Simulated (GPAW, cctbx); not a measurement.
## SnGe3Te4: the scripts behind a bonding study

Short scripts, each with its output. The cell is our own: ordered rocksalt alloy in the eight-atom cube, 3 of 4 Sn sites given to Ge.

**1. Build the all-electron density and subtract free atoms**

```text
cell
1.0
     6.110000000    0.000000000    0.000000000
     0.000000000    6.110000000    0.000000000
     0.000000000    0.000000000    6.110000000
Te Sn Ge
4 1 3
Direct
0.500000000 0.000000000 0.500000000
0.500000000 0.500000000 0.000000000
0.000000000 0.000000000 0.000000000
0.000000000 0.500000000 0.500000000
0.500000000 0.500000000 0.500000000
0.000000000 0.000000000 0.500000000
0.000000000 0.500000000 0.000000000
0.500000000 0.000000000 0.000000000
```

```python
import numpy as np
from ase.io import read
from ase.units import Bohr
from gpaw import GPAW, PW, FermiDirac
from gpaw.calculator import GPAW as OldGPAW
from gpaw.mpi import serial_comm, world
from scipy.special import erfc
from scipy.spatial import cKDTree

atoms = read("cell.vasp")
atoms.calc = GPAW(mode=PW(600), xc="PBE", kpts={"size": (4, 4, 4), "gamma": True},
                 occupations=FermiDirac(0.02), maxiter=160, symmetry={"tolerance": 1e-5}, txt="scf.txt")
atoms.get_potential_energy()
rho = atoms.calc.get_all_electron_density(gridrefinement=2)
moments = atoms.get_magnetic_moments() if atoms.calc.get_number_of_spins() == 2 else np.zeros(len(atoms))
total = atoms.get_magnetic_moment() if moments.any() else 0.0
if world.rank == 0:
    free = OldGPAW(mode=PW(600), xc="PBE", txt=None, communicator=serial_comm)
    neutral = atoms.copy()
    neutral.set_initial_magnetic_moments(None)
    free.initialize(neutral)
    free.set_positions(neutral)
    drho = rho - free.get_all_electron_density(gridrefinement=2)
    # GPAW starts from confined atoms: exchange their smooth part for that of the datasets' free atoms
    h = np.stack(np.meshgrid(*[np.fft.fftfreq(n, 1 / n) for n in drho.shape], indexing="ij"), -1)
    gabs = np.linalg.norm(h @ atoms.cell.reciprocal(), axis=-1)
    tails = np.fft.fftn(free.get_pseudo_density(gridrefinement=2))
    g, form, v0 = np.linspace(0, gabs.max(), 1500), {}, 0
    for e in set(atoms.symbols):
        idx = atoms.symbols.search(e)
        d = free.setups[idx[0]].data
        r, w = d.rgd.r_g * Bohr, d.rgd.r_g**2 * d.rgd.dr_g
        j0 = np.sinc(2 * g[:, None] * r)
        smooth = sum(f * p**2 for f, p in zip(d.f_j, d.phit_jg)) + np.sqrt(4 * np.pi) * d.nct_g
        full = sum(f * p**2 for f, p in zip(d.f_j, d.phi_jg)) + np.sqrt(4 * np.pi) * d.nc_g
        phase = sum(np.exp(-2j * np.pi * h @ s) for s in atoms.get_scaled_positions()[idx])
        tails -= np.interp(gabs, g, j0 @ (smooth * w)) * phase * drho.size / atoms.get_volume()
        form[e] = j0 @ (full * w)
        v0 += 2 * np.pi / 3 * 14.3996 * (full * w * r**2).sum() * len(idx)  # V A^3
    tails *= 0.5 * erfc((gabs - 1.8) / 0.25)  # the tails differ at long wavelengths alone
    drho += np.fft.ifftn(tails).real  # crystal minus superposed spherical free atoms
    np.save("drho.npy", drho)
    dv = atoms.get_volume() / drho.size
    print("grid", drho.shape, " electrons %.3f" % (rho.sum() * dv), " moved by bonding %.3f e" % (abs(drho).sum() * dv / 2))
    pts = np.indices(drho.shape).reshape(3, -1).T / drho.shape @ atoms.cell
    shifts = (np.indices((3, 3, 3)).reshape(3, -1).T - 1) @ atoms.cell
    images = (atoms.positions[None] + shifts[:, None]).reshape(-1, 3)
    dist, idx = cKDTree(images).query(pts, k=4)
    out = drho.ravel()[dist[:, 0] > 0.5]
    print("deformation density beyond 0.5 A of the nuclei: max %.3f, min %.3f e/A^3" % (out.max(), out.min()))
    tie = dist < dist[:, :1] + 1e-4
    q = -np.bincount((idx % len(atoms))[tie], (drho.ravel()[:, None] / tie.sum(1, keepdims=True) * tie)[tie], len(atoms)) * dv
    print("atom        x       y       z   Voronoi charge  moment")
    for a, s, c, m in zip(atoms, atoms.get_scaled_positions(), q, moments):
        print("%-2s%-3d %7.4f %7.4f %7.4f %10.3f %10.2f" % (a.symbol, a.index + 1, *s, c, m))
    np.savez("free.npz", g=g, **form)
    print("mean inner potential of superposed free atoms %.3f V" % (v0 / atoms.get_volume()))
    print("total magnetic moment %.3f muB" % total)
```

```console
$ OMP_NUM_THREADS=1 mpirun -n 4 gpaw python run.py > gpaw.log
```

```text
grid (70, 70, 70)  electrons 354.000  moved by bonding 0.956 e
deformation density beyond 0.5 A of the nuclei: max 0.046, min -0.031 e/A^3
atom        x       y       z   Voronoi charge  moment
Te1    0.5000  0.0000  0.5000     -0.106       0.00
Te2    0.5000  0.5000  0.0000     -0.106       0.00
Te3    0.0000  0.0000  0.0000     -0.102       0.00
Te4    0.0000  0.5000  0.5000     -0.106       0.00
Sn5    0.5000  0.5000  0.5000      0.135       0.00
Ge6    0.0000  0.0000  0.5000      0.095       0.00
Ge7    0.0000  0.5000  0.0000      0.095       0.00
Ge8    0.5000  0.0000  0.0000      0.095       0.00
mean inner potential of superposed free atoms 16.120 V
total magnetic moment 0.000 muB
```

Time: 45 s on 4 cores of Arm Neoverse N1 (shared host), peak memory 1 GiB.

**2. Fourier-transform the difference**

```python
from cctbx import adptbx, crystal, miller, xray
from cctbx.eltbx import tiny_pse
import numpy as np

cs = crystal.symmetry(unit_cell=(6.11, 6.11, 6.11, 90, 90, 90), space_group_symbol='Hall: -P 4 2 3')  # Pm-3m
atoms = [  # label, site, U (iso, or U11 U22 U33 U12 U13 U23 in A^2), occupancy
    ("Te1", (0.5, 0, 0.5), 0.0000, 1),
    ("Te2", (0, 0, 0), 0.0000, 1),
    ("Sn1", (0.5, 0.5, 0.5), 0.0000, 1),
    ("Ge1", (0, 0, 0.5), 0.0000, 1),
]
xs = xray.structure(crystal_symmetry=cs)
for label, site, u, occ in atoms:
    u = adptbx.u_cif_as_u_star(cs.unit_cell(), u) if isinstance(u, tuple) else u
    xs.add_scatterer(xray.scatterer(label, site=site, u=u, occupancy=occ))
xs.scattering_type_registry(table="wk1995")
drho = np.load("drho.npy")
T = np.array([[1, 0, 0], [0, 1, 0], [0, 0, 1]])  # conventional axes in terms of the primitive ones
dF = np.fft.ifftn(drho) * 228.09913  # electrons a conventional cell, indexed by primitive hkl
ms = miller.build_set(cs, anomalous_flag=False, d_min=0.9).sort("resolution")
iam = ms.structure_factors_from_scatterers(xs, algorithm="direct").f_calc()
p1 = xs.expand_to_p1()
z = np.array([tiny_pse.table(sc.scattering_type).atomic_number() for sc in p1.scatterers()])
x = np.array(p1.sites_frac())
free = np.load("free.npz")
print("static structure factors of the conventional cell: F in electrons, V (Mott-Bethe) in volts")
print("   h  k  l      d  |F| table  |F| free   |F| DFT   change   |V| free  |V| DFT  change %")
for h, d, table in list(zip(ms.indices(), ms.d_spacings().data(), iam.data()))[:26]:
    df = dF[tuple(np.rint(np.linalg.solve(T, h)).astype(int))]
    phase = np.exp(2j * np.pi * x @ h)
    f = sum(np.interp(1 / d, free["g"], free[sc.scattering_type]) * p for sc, p in zip(p1.scatterers(), phase))
    fz = (z * phase).sum()
    c = 14.3996 * d * d / (np.pi * cs.unit_cell().volume())
    v0, v1 = abs(fz - f) * c, abs(fz - f - df) * c
    print("%4d%3d%3d %7.4f %9.3f %9.3f %9.3f %8.3f %9.3f %8.3f %8s" % (h + (d, abs(table), abs(f), abs(f + df), abs(f + df) - abs(f), v0, v1, "%.1f" % (100 * (v1 / v0 - 1)) if v0 > 0.02 else "-")))
```

```console
$ python run.py
```

```text
static structure factors of the conventional cell: F in electrons, V (Mott-Bethe) in volts
   h  k  l      d  |F| table  |F| free   |F| DFT   change   |V| free  |V| DFT  change %
   0  1  0  6.1100    17.148    17.161    17.157   -0.004     0.629    0.633      0.5
   0  1  1  4.3204    16.510    16.514    16.508   -0.006     0.557    0.560      0.4
   1  1  1  3.5276    54.311    54.332    54.606    0.275     1.918    1.849     -3.6
   0  2  0  3.0550   299.074   299.281   299.391    0.110    10.262   10.241     -0.2
   0  2  1  2.7325    15.117    15.105    15.123    0.018     0.434    0.432     -0.6
   1  2  1  2.4944    14.736    14.734    14.732   -0.001     0.408    0.409      0.0
   0  2  2  2.1602   270.809   270.787   270.429   -0.359     7.803    7.837      0.4
   1  2  2  2.0367    13.752    13.786    13.773   -0.013     0.351    0.352      0.3
   0  3  0  2.0367    13.752    13.786    13.856    0.070     0.351    0.345     -1.7
   0  3  1  1.9322    13.470    13.513    13.545    0.032     0.337    0.334     -0.7
   1  3  1  1.8422    44.638    44.912    44.775   -0.138     1.165    1.175      0.8
   2  2  2  1.7638   251.396   251.183   250.774   -0.409     6.428    6.453      0.4
   0  3  2  1.6946    12.736    12.793    12.809    0.016     0.300    0.300     -0.3
   1  3  2  1.6330    12.523    12.581    12.586    0.005     0.290    0.290     -0.1
   0  4  0  1.5275   236.188   235.902   236.374    0.472     5.537    5.515     -0.4
   2  3  2  1.4819    11.960    12.014    12.017    0.003     0.264    0.264     -0.0
   0  4  1  1.4819    11.960    12.014    12.021    0.006     0.264    0.264     -0.1
   1  4  1  1.4401    11.794    11.846    11.854    0.008     0.256    0.256     -0.1
   0  3  3  1.4401    11.794    11.846    11.855    0.009     0.256    0.256     -0.1
   1  3  3  1.4017    40.398    40.602    40.582   -0.020     0.845    0.846      0.1
   0  4  2  1.3662   223.499   223.225   223.386    0.161     4.905    4.899     -0.1
   1  4  2  1.3333    11.348    11.396    11.398    0.002     0.236    0.236     -0.0
   2  3  3  1.3027    11.215    11.262    11.264    0.002     0.230    0.230     -0.0
   2  4  2  1.2472   212.565   212.346   212.395    0.049     4.428    4.426     -0.0
   0  4  3  1.2220    10.856    10.904    10.907    0.003     0.213    0.213     -0.0
   0  5  0  1.2220    10.856    10.904    10.902   -0.001     0.213    0.213      0.0
```

Time: 1.1 s on 1 core of Arm Neoverse N1 (shared host), peak memory 0.08 GiB.

[Outputs are excerpts: Python notices, other lines and further rows are left out; steps that failed or that the build refused (PBEsol, TPSS) are not shown.]

[Logs are printed without paths, hosts, clocks, repeated set-up lines and the standing remarks that a program may print on its own settings, such as how far it seeks lower states.]
